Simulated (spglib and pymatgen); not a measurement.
```
ErAlPd
1.0
    6.82966     0.00000     0.00000
    0.00000     4.40212     0.00000
    0.00000     0.00000     7.68973
Er Al Pd
4 4 4
Direct
  0.03183   0.25000   0.31999
  0.96817   0.75000   0.68001
  0.46817   0.75000   0.81999
  0.53183   0.25000   0.18001
  0.14340   0.25000   0.93828
  0.85660   0.75000   0.06172
  0.35660   0.75000   0.43828
  0.64340   0.25000   0.56172
  0.27082   0.25000   0.61915
  0.72918   0.75000   0.38085
  0.22918   0.75000   0.11915
  0.77082   0.25000   0.88085
```

### Question
Give the reciprocal lattice vectors (with 2π) and the volume of the Brillouin zone.

### Answer
rows in 1/Å:
```
0.9200  0.0000  0.0000
0.0000  1.4273  0.0000
0.0000  0.0000  0.8171
```

Zone volume 1.073 Å⁻³.

### Question
How many irreducible k-points remain of a Γ-centred 7×10×6 mesh, with time reversal?

### Answer
96 of 420.

Coordinates from mp-1102820 of the Materials Project (computed, not measured). By spglib and pymatgen, symprec 0.01 Å.
